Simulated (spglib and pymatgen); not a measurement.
Space group Fddd, origin choice 1 (No. 70); a = 7.502 Å, b = 8.790 Å, c = 13.178 Å, α = β = γ = 90.00°

```tsv
atom	site	symmetry	x	y	z
Ca	8b	222	0.5000	0.5000	0.5000
B	16g	..2	0.0000	0.0000	0.2793
H	32h	1	0.1354	0.0001	0.3322
H	32h	1	0.0100	0.1124	0.2251
```

Problem. Which lines does a powder of this crystal give with Ag Kα radiation (λ = 0.560885 Å)?

Solution. Simulated powder pattern, Ag Kα, λ = 0.560885 Å (kinematic, ideal powder, no thermal factors, no anomalous dispersion; the 30 strongest lines at most, above 1 %, up to 2θ = 30°):

```
2θ (°)  d (Å)  I/Imax (%)             hkl
------  -----  ----------  --------------
6.14    5.237         100           (111)
8.80    3.656         7.3           (022)
9.24    3.481          15           (113)
9.77    3.295          24           (004)
9.87    3.260         5.0           (202)
11.28   2.853          34           (220)
12.05   2.672          19           (131)
13.46   2.393          17           (115)
13.61   2.366          10           (311)
13.90   2.318         4.5           (133)
14.66   2.197         7.7           (040)
14.94   2.157          26           (224)
15.28   2.110         7.2           (313)
16.41   1.965         5.5           (026)
17.01   1.896          13     (135)+(206)
17.13   1.883         5.2           (331)
17.20   1.876         4.6           (400)
17.65   1.828         5.7           (044)
17.71   1.822         6.0           (242)
18.16   1.777         5.8           (315)
19.02   1.697         4.6           (151)
19.35   1.669         3.7           (422)
19.81   1.630         6.2           (404)
20.95   1.542         4.2           (335)
22.53   1.435         7.2     (155)+(246)
22.62   1.430         3.1     (351)+(062)
22.67   1.427         7.3     (228)+(440)
24.74   1.309         4.6           (444)
25.67   1.262         3.7  (355)+(0 2 10)
25.71   1.261         4.0           (264)
```

Structure: Materials Project mp-1190619, relaxed with DFT. Analysis: spglib and pymatgen, 0.01 Å.
